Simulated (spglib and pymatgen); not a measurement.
This cell was written in a non-standard basis with a shifted origin.

```
CELL_PARAMETERS angstrom
      5.55552     2.22745     2.04760
     -5.62589    -2.02803    -8.48832
      1.26095    12.62972    -4.03107
ATOMIC_POSITIONS crystal
  Au 0.96245 0.26848 0.59551
  Au 0.65592 0.42389 0.44443
  Au 0.56677 0.57064 0.29335
  Au 0.57269 0.44716 0.79335
  Au 0.87922 0.29175 0.94443
  Au 0.96837 0.14500 0.09551
  P  0.92684 0.60275 0.11536
  P  0.24497 0.82286 0.44443
  P  0.29017 0.89278 0.94443
  P  0.06033 0.46114 0.28611
  P  0.92458 0.77103 0.61536
  P  0.42705 0.14450 0.60275
  P  0.45219 0.65500 0.60659
  P  0.47481 0.25450 0.10275
  P  0.10809 0.57114 0.78611
  P  0.43431 0.73632 0.10659
  P  0.08295 0.06064 0.78227
  P  0.60830 0.11289 0.27350
  P  0.61056 0.94461 0.77350
  P  0.10083 0.97932 0.28227
  Sn 0.61954 0.64957 0.94443
  Sn 0.91560 0.06607 0.44443
```

### Question
Determine the space group and list the independent atoms.

### Answer
Monoclinic, point group 2/m, Pearson symbol mP22; the primitive cell holds 22 atoms. Sites, in one of the equivalent choices of origin:

Space group P2₁/m (No. 11); a = 6.3260 Å, b = 11.0487 Å, c = 6.4442 Å, α = γ = 90.00°, β = 108.80°

| atom | site | symmetry | x | y | z |
|---|---|---|---|---|---|
| Sn | 2e | m | 0.3102 | 0.7500 | 0.0417 |
| P | 2e | m | 0.2624 | 0.2500 | 0.7150 |
| P | 4f | 1 | 0.2004 | 0.5878 | 0.2907 |
| P | 4f | 1 | 0.2811 | 0.0917 | 0.1950 |
| P | 4f | 1 | 0.1647 | 0.0791 | 0.8341 |
| Au | 4f | 1 | 0.6853 | 0.0989 | 0.3117 |
| Au | 2e | m | 0.0723 | 0.2500 | 0.3161 |

Structure: Materials Project mp-3245, relaxed with DFT. (spglib and pymatgen; tolerance 0.01 Å.)
